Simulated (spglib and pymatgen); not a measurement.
## Ca$_{3}$ReO$_{6}$: a form to analyse

Space group P2₁/c (No. 14); a = 5.5159 Å, b = 5.8315 Å, c = 9.6989 Å, α = 90.00°, β = 124.22°, γ = 90.00°

| atom | site | symmetry | x | y | z |
|---|---|---|---|---|---|
| Ca | 4e | 1 | 0.7388 | 0.4392 | 0.2534 |
| Ca | 2c | -1 | 0.0000 | 0.0000 | 0.5000 |
| Re | 2b | -1 | 0.5000 | 0.5000 | 0.5000 |
| O | 4e | 1 | 0.1586 | 0.5546 | 0.2735 |
| O | 4e | 1 | 0.4028 | 0.7207 | 0.0717 |
| O | 4e | 1 | 0.2648 | 0.1714 | 0.0476 |

Question: List the spots of the zero-order Laue zone for the beam along [011].

Answer: one of each Friedel pair, out to 0.75 1/Å (kinematic intensities, thin crystal, no double diffraction; above 0.5 % of the strongest):

```json
[
 {"hkl": "0 1 -1", "g (1/Å)": "0.212", "d (Å)": "4.717", "I (%)": "12"},
 {"hkl": "100", "g (1/Å)": "0.219", "d (Å)": "4.561", "I (%)": "13"},
 {"hkl": "1 1 -1", "g (1/Å)": "0.250", "d (Å)": "4.007", "I (%)": "16"},
 {"hkl": "1 -1 1", "g (1/Å)": "0.352", "d (Å)": "2.843", "I (%)": "100"},
 {"hkl": "1 2 -2", "g (1/Å)": "0.408", "d (Å)": "2.452", "I (%)": "11"},
 {"hkl": "2 1 -1", "g (1/Å)": "0.419", "d (Å)": "2.385", "I (%)": "0.6"},
 {"hkl": "2 2 -2", "g (1/Å)": "0.499", "d (Å)": "2.004", "I (%)": "87"},
 {"hkl": "2 -1 1", "g (1/Å)": "0.547", "d (Å)": "1.830", "I (%)": "6.3"},
 {"hkl": "1 3 -3", "g (1/Å)": "0.600", "d (Å)": "1.666", "I (%)": "35"},
 {"hkl": "3 1 -1", "g (1/Å)": "0.621", "d (Å)": "1.611", "I (%)": "52"},
 {"hkl": "2 3 -3", "g (1/Å)": "0.642", "d (Å)": "1.557", "I (%)": "8.1"},
 {"hkl": "3 2 -2", "g (1/Å)": "0.654", "d (Å)": "1.529", "I (%)": "4.2"},
 {"hkl": "300", "g (1/Å)": "0.658", "d (Å)": "1.520", "I (%)": "2.6"},
 {"hkl": "2 -2 2", "g (1/Å)": "0.704", "d (Å)": "1.421", "I (%)": "30"},
 {"hkl": "1 -3 3", "g (1/Å)": "0.738", "d (Å)": "1.355", "I (%)": "7.8"},
 {"hkl": "3 3 -3", "g (1/Å)": "0.749", "d (Å)": "1.336", "I (%)": "1.7"}
]
```

Structure: Materials Project mp-9457, relaxed with DFT. (spglib and pymatgen; tolerance 0.01 Å.)
